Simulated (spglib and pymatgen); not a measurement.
Data:

```yaml
crystal:
  lattice:
    - [7.66342, 0.00000, 0.00000]
    - [-3.83171, 6.63672, 0.00000]
    - [0.00000, 0.00000, 4.01368]
  atoms:
    - { symbol: Dy, position: [0.59393, 0.00000, 0.50000] }
    - { symbol: Dy, position: [0.40607, 0.40607, 0.50000] }
    - { symbol: Dy, position: [0.00000, 0.59393, 0.50000] }
    - { symbol: In, position: [0.74111, 0.74111, 0.00000] }
    - { symbol: In, position: [0.00000, 0.25889, 0.00000] }
    - { symbol: In, position: [0.25889, 0.00000, 0.00000] }
    - { symbol: Au, position: [0.33333, 0.66667, 0.00000] }
    - { symbol: Au, position: [0.66667, 0.33333, 0.00000] }
    - { symbol: Au, position: [0.00000, 0.00000, 0.50000] }
```

Question: Reduce this cell to its standard setting and name the space group.

Answer: Hexagonal, point group -6m2, Pearson symbol hP9; the primitive cell holds 9 atoms. Sites, in one of the equivalent choices of origin:

Space group P-62m (No. 189); a = b = 7.663 Å, c = 4.014 Å, α = β = 90.00°, γ = 120.00°

```csv
atom,site,symmetry,x,y,z
Dy,3g,m2m,0.4061,0.4061,0.5000
In,3f,m2m,0.0000,0.2589,0.0000
Au,2c,-6..,0.3333,0.6667,0.0000
Au,1b,-62m,0.0000,0.0000,0.5000
```

Structure: Materials Project mp-22177, relaxed with DFT. (spglib and pymatgen; tolerance 0.01 Å.)
